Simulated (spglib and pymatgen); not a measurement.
Tm2TiO5 structure problem

This cell was written in a non-standard basis with a shifted origin.

```cif
data_O20Ti4Tm8
_chemical_formula_sum 'O20 Ti4 Tm8'
_space_group_name_H-M_alt 'P 1'
_space_group_IT_number 1
_cell_length_a 3.62265
_cell_length_b 15.08516
_cell_length_c 10.18658
_cell_angle_alpha 132.475
_cell_angle_beta 90.000
_cell_angle_gamma 90.000
loop_
_space_group_symop_operation_xyz
  'x, y, z'
loop_
_atom_site_label
_atom_site_type_symbol
_atom_site_fract_x
_atom_site_fract_y
_atom_site_fract_z
_atom_site_occupancy
O1 O 0.68371 0.00265 0.02324 1
O2 O 0.18371 0.30335 0.04924 1
O3 O 0.68371 0.07075 0.55374 1
O4 O 0.18371 0.18595 0.18404 1
O5 O 0.68371 0.60955 0.35604 1
O6 O 0.18371 0.22695 0.72504 1
O7 O 0.68371 0.34215 0.32514 1
O8 O 0.68371 0.80335 0.04984 1
O9 O 0.18371 0.10955 0.35544 1
O10 O 0.18371 0.56205 0.80314 1
O11 O 0.68371 0.72695 0.22124 1
O12 O 0.18371 0.50265 0.47444 1
O13 O 0.18371 0.84215 0.85154 1
O14 O 0.68371 0.41025 0.93084 1
O15 O 0.68371 0.68595 0.68024 1
O16 O 0.18371 0.57075 0.08014 1
O17 O 0.68371 0.06205 0.81334 1
O18 O 0.18371 0.91025 0.38204 1
O19 O 0.18371 0.85085 0.59194 1
O20 O 0.68371 0.35085 0.60214 1
Ti1 Ti 0.18371 0.07335 0.48964 1
Ti2 Ti 0.68371 0.83955 0.91564 1
Ti3 Ti 0.18371 0.33955 0.25584 1
Ti4 Ti 0.68371 0.57335 0.14944 1
Tm1 Tm 0.18371 0.39985 0.78134 1
Tm2 Tm 0.68371 0.18125 0.30774 1
Tm3 Tm 0.18371 0.68125 0.54714 1
Tm4 Tm 0.68371 0.23165 0.85814 1
Tm5 Tm 0.18371 0.01305 0.89454 1
Tm6 Tm 0.68371 0.89985 0.51074 1
Tm7 Tm 0.18371 0.73165 0.09754 1
Tm8 Tm 0.68371 0.51305 0.62394 1
```

**Question.** Reduce this cell to its standard setting and name the space group.

**Answer.** Orthorhombic, point group mmm, Pearson symbol oP32; the primitive cell holds 32 atoms. Sites, in one of the equivalent choices of origin:

Space group Pnma (No. 62); a = 10.187 Å, b = 3.623 Å, c = 11.126 Å, α = β = γ = 90.00°

```json
[
 {"atom": "Tm", "site": "4c", "symmetry": ".m.", "x": "0.1197", "y": "0.2500", "z": "0.7248"},
 {"atom": "Tm", "site": "4c", "symmetry": ".m.", "x": "0.1353", "y": "0.2500", "z": "0.0566"},
 {"atom": "Ti", "site": "4c", "symmetry": ".m.", "x": "0.1701", "y": "0.2500", "z": "0.3831"},
 {"atom": "O", "site": "4c", "symmetry": ".m.", "x": "0.0051", "y": "0.7500", "z": "0.1056"},
 {"atom": "O", "site": "4c", "symmetry": ".m.", "x": "0.4997", "y": "0.2500", "z": "0.1531"},
 {"atom": "O", "site": "4c", "symmetry": ".m.", "x": "0.2256", "y": "0.2500", "z": "0.5462"},
 {"atom": "O", "site": "4c", "symmetry": ".m.", "x": "0.2368", "y": "0.7500", "z": "0.3857"},
 {"atom": "O", "site": "4c", "symmetry": ".m.", "x": "0.2519", "y": "0.2500", "z": "0.2295"}
]
```

The structure is the DFT-relaxed one (GGA, GGA+U or r2SCAN) of Materials Project entry mp-752579. Worked out with spglib and pymatgen to 0.01 Å.
